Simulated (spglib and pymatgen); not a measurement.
KVCl3 in P6₃/mmc

Space group P6₃/mmc (No. 194); a = b = 6.9150 Å, c = 6.1601 Å, α = β = 90.00°, γ = 120.00°

```
atom  site  symmetry       x       y       z
----  ----  --------  ------  ------  ------
K       2d      -6m2  0.6667  0.3333  0.2500
V       2a      -3m.  0.0000  0.0000  0.0000
Cl      6h       mm2  0.1629  0.3258  0.2500
```

### Question
How many optical modes are there at Γ, of which symmetry, and which show in IR and Raman spectra?

### Answer
Point group 6/mmm, 10 atoms in the primitive cell, 30 modes. Γ = A1g + A2g + 2B1g + E1g + 3E2g + 3A2u + B1u + 2B2u + 4E1u + 2E2u. Acoustic: A2u + E1u. IR active: 2A2u + 3E1u. Raman active: A1g + E1g + 3E2g. Silent: A2g + 2B1g + B1u + 2B2u + 2E2u. (Labels as in phonopy's character tables, standard setting.)

The structure is the DFT-relaxed one (GGA, GGA+U or r2SCAN) of Materials Project entry mp-1205604. Analysis: spglib and pymatgen, 0.01 Å.
